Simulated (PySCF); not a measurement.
Gas-phase reaction: 4 CH3CCl3 = 5 CHCl2 + 2 Cl + C3H7 (n-propyl)

Computed with PySCF and rigid-rotor harmonic-oscillator thermochemistry at 1 bar. † marks an energy on the PBE0/def2-TZVP geometry and frequencies; other levels use their own. MP2 and CCSD(T) freeze the core. 6-31G* has spherical d functions here. Open shells (unrestricted): CHCl2 (multiplicity 2), Cl (multiplicity 2, electronic degeneracy 6), C3H7 (n-propyl) (multiplicity 2); the rest are closed-shell singlets. Spin-orbit splitting is ignored; it lowers the true energy and changes the entropy of Cl. B3LYP is the form with VWN-RPA correlation. No R ln 2 is added for the mirror-image form of C3H7 (n-propyl). CHCl2: computed as isolated molecules; such fragments, hydroxides, amides, oligomers or adducts are transient or little studied in the gas. MP2 isn't extrapolated to the basis-set limit; its ΔH°(298 K) is 1425.2 kJ in def2-SVP and 1466.4 kJ in def2-TZVPP. CCSD(T) isn't extrapolated to the basis-set limit. The harmonic model lacks anharmonicity and excited electronic states, which grow with temperature; levels with a mode under 35 cm⁻¹ are left out. Internal rotation in CH3CCl3, C3H7 (n-propyl) is treated as a harmonic vibration of one conformer, which makes the entropy rough.

ΔH° and ΔS° at 298 K: B3LYP/6-31G* 1225 kJ, 749 J/K; BLYP/def2-TZVP† 1146 kJ, 756 J/K; CCSD(T)/def2-SVP† 1319 kJ, 756 J/K; HF/6-31G* 792 kJ, 758 J/K; MP2/def2-SVP† 1425 kJ, 756 J/K.

Q: With the heat capacities included, give log10 K (1 bar) at 500, 1000, 1200, 1600, 2000 K from B3LYP/6-31G*, BLYP/def2-TZVP†, CCSD(T)/def2-SVP†, HF/6-31G*, MP2/def2-SVP†.

A: 
```csv
T (K),B3LYP/6-31G*,BLYP/def2-TZVP†,CCSD(T)/def2-SVP†,HF/6-31G*,MP2/def2-SVP†
500,-88.8,-80.2,-98.3,-43.1,-109.4
1000,-25.0,-20.5,-29.6,-1.9,-35.1
1200,-14.5,-10.6,-18.2,4.9,-22.8
1600,-1.4,1.6,-4.1,13.3,-7.5
2000,6.3,8.8,4.3,18.3,1.5
```
